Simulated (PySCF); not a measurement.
Gas-phase reaction: 2 SiHCl₃ + H₂ ⇌ 2 SiH₂Cl₂ + 2 Cl

Energies from PySCF (xtb for GFN2), thermal terms from the rigid-rotor harmonic-oscillator model, ideal gas at 1 bar. 'Table' is the NASA 1993 thermochemical table (part measured, part estimated). 6-31G* has spherical d functions here. Open shells (unrestricted): Cl (multiplicity 2, electronic degeneracy 6); the rest are closed-shell singlets. GFN2 has no spin-polarisation term. Spin-orbit splitting is ignored; it lowers the true energy and changes the entropy of Cl. B3LYP is the form with VWN-RPA correlation. The harmonic model lacks anharmonicity and excited electronic states, which grow with temperature; levels with a mode under 35 cm⁻¹ are left out. The table's entry may be an old estimate for SiHCl₃, SiH₂Cl₂ (not checked at source).

log10 K (1 bar standard state):

| T (K) | table | B3LYP/6-31G* | GFN2-xTB | HF/6-31G* |
|---|---|---|---|---|
| 500 | -54.5 | -47.6 | -41.1 | -31.3 |
| 600 | -44.2 | -38.4 | -33.0 | -24.8 |
| 800 | -31.3 | -26.9 | -23.0 | -16.7 |
| 1200 | -18.4 | -15.5 | -13.0 | -8.7 |
| 2500 | -5.0 | -3.5 | -2.5 | -0.2 |
Ten kJ in ΔG° is worth 1.04 decades in K at 500 K and 0.21 at 2500 K.
